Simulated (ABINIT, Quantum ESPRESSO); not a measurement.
An ABINIT input for a self-consistent single point of LuIn (P4/mmm, 2 atoms in the cell) (DFT, PBEsol, plane waves, PAW (JTH v2.0 PBE PAW, files made for PBE)):

```
# LuIn, JTH v2.0 PBE PAW
pp_dirpath "./"
pseudos "Lu.GGA_PBE-JTH.xml, In.GGA_PBE-JTH.xml"
acell 3*1.0
rprim
         6.5263486954    0.0000000000    0.0000000000
         0.0000000000    6.5263486954    0.0000000000
         0.0000000000    0.0000000000    7.8934975164
natom 2
ntypat 2
znucl 71 49
typat 1 2
xcart
         0.0000000000    0.0000000000    0.0000000000
         1.7267975000    1.7267975000    2.0885295000
      Angstrom
ecut 24 Ha
pawecutdg 48 Ha
ixc -116133
occopt 7
tsmear 0.05 eV
nband 25
kptopt 1
ngkpt 13 13 11
nshiftk 1
shiftk 0 0 0
nstep 80
tolvrs 1.0e-12
prtwf 0
prtden 0
```

Q: Translate this input to Quantum ESPRESSO.

A: This is the input that was run; spellings and numerical settings could be chosen otherwise.

```fortran
&control
   calculation = 'scf'
   prefix = 'LuIn'
   outdir = './tmp'
   pseudo_dir = './'
   tprnfor = .true.
   tstress = .true.
/
&system
   ibrav = 6
   celldm(1) = 6.5263486954
   celldm(3) = 1.209481424429
   nat = 2
   ntyp = 2
   ecutwfc = 50
   ecutrho = 400
   occupations = 'smearing'
   smearing = 'gauss'
   degauss = 0.0036749
   input_dft = 'pbesol'
/
&electrons
   conv_thr = 1.0d-9
/
ATOMIC_SPECIES
Lu   174.9668  Lu.pbe-spdn-kjpaw_psl.1.0.0.UPF
In   114.8180  In.pbe-dn-kjpaw_psl.1.0.0.UPF
ATOMIC_POSITIONS crystal
Lu    0.0000000000    0.0000000000    0.0000000000
In    0.5000000000    0.5000000000    0.5000000000
K_POINTS automatic
13 13 11  0 0 0
```

Basis settings and potentials, where a program has them, do not carry over. This input uses DFT, PBEsol, plane waves, PSlibrary PAW (PBE) pseudopotentials.

The starting cell comes from a database of computed structures (which also holds hypothetical and non-ambient phases and stackings), without a prior relaxation at this level. Its lattice was rescaled by a random factor within 2.5 % of one.
